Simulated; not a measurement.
Trial structure: GeC(CH3)2, start arrangement: both ligands on one centre, atom Ge1.

```xyz
10

Ge     0.0000     0.0000     0.6972
C      0.0000     0.0000     2.6572
C      1.6974     0.0000    -0.2828
H      2.5263     0.0000     0.4251
H      1.7556    -0.8898    -0.9097
H      1.7556     0.8898    -0.9097
C     -1.6974     0.0000    -0.2828
H     -1.4988     0.0000    -1.3546
H     -2.2694    -0.8898    -0.0199
H     -2.2694     0.8898    -0.0199
```
Charge 0, spin multiplicity 1.

Q: Does this structure survive relaxation with B3LYP (VWN5)-D3(BJ)/def2-TZVP, restricted, and what comes out?

A: After 6 energy evaluations the energy has fallen by 3.51 kcal/mol and the network of the start is kept, and the end is three-dimensional, 9 bonds (1 C with 1 neighbour, 2 C with 4 neighbours, 1 Ge with 3 neighbours). The end point (Cs): first-order saddle, 104i cm⁻¹. The lowest imaginary mode moves mainly H10, H9, H8. The symmetry of the start probably held the run here.
Pushed off the saddle, the structure relaxes by a further 0.66 kcal/mol and now the bonds are those of the previous point: three-dimensional, 9 bonds (1 C with 1 neighbour, 2 C with 4 neighbours, 1 Ge with 3 neighbours) (now against before: another conformation or arrangement). The end point (C2v): minimum.

Final geometry:
Bonds (Å): Ge1–C2 1.841, Ge1–C3 1.970, Ge1–C7 1.970, C3–H4 1.088, C3–H5 1.090, C3–H6 1.090, C7–H8 1.090, C7–H9 1.088, C7–H10 1.090; angles (°): C2–Ge1–C3 123.1, C2–Ge1–C7 122.8, C3–Ge1–C7 114.2, Ge1–C3–H4 110.1, Ge1–C3–H5 109.4, Ge1–C3–H6 109.3, H4–C3–H5 109.4, H4–C3–H6 109.4, H5–C3–H6 109.1, Ge1–C7–H8 109.3, Ge1–C7–H9 110.1, Ge1–C7–H10 109.3, H8–C7–H9 109.4, H8–C7–H10 109.2, H9–C7–H10 109.4.

Another start of this set ends 85.6 kcal/mol lower at this level (C[C](C)=[Ge]; C2v). Bonds are judged by distance (1.2 times the sum of covalent radii, 1.32 for bridging hydrogen, 1.5 where pieces are held stiffly; atoms across a flat four-ring of two O, N, S or halogen bridges, and doubly bridged s-block atoms, are not joined).
